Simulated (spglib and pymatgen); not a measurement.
# EuLu2O4 in Pnma

Space group Pnma (No. 62); a = 9.815 Å, b = 3.297 Å, c = 11.609 Å, α = 90.00°, β = 90.00°, γ = 90.00°

```json
[
 {"atom": "Eu", "site": "4c", "symmetry": ".m.", "x": "0.2473", "y": "0.2500", "z": "0.6512"},
 {"atom": "Lu", "site": "4c", "symmetry": ".m.", "x": "0.0785", "y": "0.2500", "z": "0.3909"},
 {"atom": "Lu", "site": "4c", "symmetry": ".m.", "x": "0.0745", "y": "0.2500", "z": "0.8880"},
 {"atom": "O", "site": "4c", "symmetry": ".m.", "x": "0.0769", "y": "0.2500", "z": "0.0765"},
 {"atom": "O", "site": "4c", "symmetry": ".m.", "x": "0.0177", "y": "0.7500", "z": "0.2833"},
 {"atom": "O", "site": "4c", "symmetry": ".m.", "x": "0.3760", "y": "0.2500", "z": "0.0208"},
 {"atom": "O", "site": "4c", "symmetry": ".m.", "x": "0.2901", "y": "0.2500", "z": "0.3289"}
]
```

### Question
List all atoms of the conventional cell.

### Answer
28 atoms, in fractional coordinates:

```
atom       x       y       z
----  ------  ------  ------
Eu    0.2473  0.2500  0.6512
Eu    0.2527  0.7500  0.1512
Eu    0.7473  0.2500  0.8488
Eu    0.7527  0.7500  0.3488
Lu    0.0785  0.2500  0.3909
Lu    0.4215  0.7500  0.8909
Lu    0.5785  0.2500  0.1091
Lu    0.9215  0.7500  0.6091
Lu    0.0745  0.2500  0.8880
Lu    0.4255  0.7500  0.3880
Lu    0.5745  0.2500  0.6120
Lu    0.9255  0.7500  0.1120
O     0.0769  0.2500  0.0765
O     0.4231  0.7500  0.5765
O     0.5769  0.2500  0.4235
O     0.9231  0.7500  0.9235
O     0.0177  0.7500  0.2833
O     0.4823  0.2500  0.7833
O     0.5177  0.7500  0.2167
O     0.9823  0.2500  0.7167
O     0.1240  0.7500  0.5208
O     0.3760  0.2500  0.0208
O     0.6240  0.7500  0.9792
O     0.8760  0.2500  0.4792
O     0.2099  0.7500  0.8289
O     0.2901  0.2500  0.3289
O     0.7099  0.7500  0.6711
O     0.7901  0.2500  0.1711
```

Coordinates from mp-984697 of the Materials Project (computed, not measured). (spglib and pymatgen; tolerance 0.01 Å.)
